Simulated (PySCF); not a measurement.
Gas-phase reaction: 4 CF3 = 2 C2F5 + F2

Computed with PySCF and rigid-rotor harmonic-oscillator thermochemistry at 1 bar. † marks an energy on the PBE0/def2-TZVP geometry and frequencies; other levels use their own. MP2 freezes the core. 6-31G* has spherical d functions here. Open shells (unrestricted): CF3 (multiplicity 2), C2F5 (multiplicity 2); the rest are closed-shell singlets. B3LYP is the form with VWN-RPA correlation. C2F5: computed as isolated molecules; such fragments, hydroxides, amides, oligomers or adducts are transient or little studied in the gas. MP2 isn't extrapolated to the basis-set limit; its ΔH°(298 K) is 119.4 kJ in def2-SVP and 106.2 kJ in def2-TZVPP. The harmonic model lacks anharmonicity and excited electronic states, which grow with temperature; levels with a mode under 35 cm⁻¹ are left out. Internal rotation in C2F5 is treated as a harmonic vibration of one conformer, which makes the entropy rough.

```csv
level,"ΔE electronic, kJ","ΔH°(298 K), kJ","ΔS°(298 K), J/K","ΔG°(1800 K), kJ"
B3LYP/6-31G*,78,85,-171,359
BLYP/def2-TZVP†,102,110,-175,390
M06-2X/def2-TZVP†,99,107,-175,387
MP2/def2-SVP†,112,119,-175,400
MP2/def2-TZVPP†,99,106,-175,387
PBE/def2-TZVP†,84,92,-175,373
PBE0/def2-TZVP,105,113,-175,393
r2SCAN/def2-TZVP†,111,118,-175,399
LDA/def2-TZVP†,35,43,-175,323
ωB97M-V/def2-TZVP†,62,69,-175,350
```
ΔH° is lowest at LDA/def2-TZVP† and highest at MP2/def2-SVP†. No reference value is set beside these.
